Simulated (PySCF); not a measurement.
Gas-phase reaction: SnHCl + 3 Cl = SnCl4 + H

Energies from PySCF, thermal terms from the rigid-rotor harmonic-oscillator model, ideal gas at 1 bar. † marks an energy on the PBE0/def2-TZVP geometry and frequencies; other levels use their own. Open shells (unrestricted): Cl (multiplicity 2), H (multiplicity 2); the rest are closed-shell singlets. Spin-orbit splitting is ignored; it lowers the true energy and changes the entropy of Cl. B3LYP is the form with VWN-RPA correlation. Sn: scalar-relativistic def2 core potential, no spin-orbit coupling. SnHCl: computed as isolated molecules; such fragments, hydroxides, amides, oligomers or adducts are transient or little studied in the gas.

| level | ΔH°(298 K), kJ |
|---|---|
| B3LYP/def2-TZVP† | ? |
| BLYP/def2-TZVP† | -578 |
| HF/def2-TZVP† | ? |
| PBE0/def2-SVP† | -650 |
| PBE0/def2-TZVP | -665 |
| r2SCAN/def2-TZVP† | ? |

Problem. What belongs in the gaps?

Solution. 
- B3LYP/def2-TZVP†, ΔH°(298 K), kJ: -592
- HF/def2-TZVP†, ΔH°(298 K), kJ: -479
- r2SCAN/def2-TZVP†, ΔH°(298 K), kJ: -682
